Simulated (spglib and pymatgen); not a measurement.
# CsCrF$_{4}$ structure problem

Space group P-62m (No. 189); a = 9.840 Å, b = 9.840 Å, c = 3.964 Å, α = 90.00°, β = 90.00°, γ = 120.00°

```csv
atom,site,symmetry,x,y,z
Cs,3g,m2m,0.4284,0.4284,0.5000
Cr,3f,m2m,0.0000,0.2240,0.0000
F,6j,m..,0.1598,0.4376,0.0000
F,3f,m2m,0.1689,0.1689,0.0000
F,3g,m2m,0.7813,0.7813,0.5000
```

Compute the powder pattern for neutron radiation (λ = 1.5401 Å).

Simulated powder pattern, neutron, λ = 1.5401 Å (kinematic, ideal powder, no thermal factors, coherent scattering alone; the 30 strongest lines at most, above 1 %, up to 2θ = 90°):

| 2θ (°) | d (Å) | I/Imax (%) | hkl |
|---|---|---|---|
| 10.37 | 8.522 | 46 | (1 0 -1 0) |
| 18.01 | 4.920 | 29 | (1 1 -2 0) |
| 22.40 | 3.964 | 16 | (0001) |
| 28.89 | 3.087 | 15 | (1 1 -2 1) |
| 30.77 | 2.902 | 21 | (2 0 -2 1) |
| 35.88 | 2.500 | 100 | (2 1 -3 1) |
| 36.48 | 2.460 | 16 | (2 2 -4 0) |
| 38.03 | 2.364 | 50 | (3 1 -4 0) |
| 38.96 | 2.309 | 13 | (3 0 -3 1) |
| 42.38 | 2.130 | 14 | (4 0 -4 0) |
| 44.58 | 2.030 | 15 | (3 1 -4 1) |
| 45.72 | 1.982 | 47 | (0002) |
| 48.92 | 1.860 | 23 | (4 1 -5 0) |
| 53.72 | 1.704 | 27 | (5 0 -5 0) |
| 54.44 | 1.684 | 23 | (4 1 -5 1) |
| 56.01 | 1.640 | 31 | (3 3 -6 0) |
| 59.86 | 1.543 | 14 | (2 2 -4 2) |
| 60.93 | 1.519 | 46 | (3 1 -4 2) |
| 62.14 | 1.492 | 15 | (4 2 -6 1) |
| 64.10 | 1.451 | 14 | (4 0 -4 2) |
| 65.27 | 1.428 | 31 | (5 1 -6 1) |
| 69.19 | 1.356 | 27 | (4 1 -5 2) |
| 71.32 | 1.321 | 17 | (4 3 -7 1) |
| 73.15 | 1.292 | 34 | (5 0 -5 2) |
| 75.09 | 1.264 | 41 | (3 3 -6 2) |
| 77.52 | 1.230 | 14 | (4 4 -8 0) |
| 78.08 | 1.223 | 29 | (2 1 -3 3) |
| 78.47 | 1.217 | 19 | (7 0 -7 0)+(5 3 -8 0) |
| 82.86 | 1.164 | 21 | (5 3 -8 1)+(7 0 -7 1) |
| 85.68 | 1.133 | 16 | (6 2 -8 1) |

Coordinates from mp-27149 of the Materials Project (computed, not measured). Worked out with spglib and pymatgen to 0.01 Å.
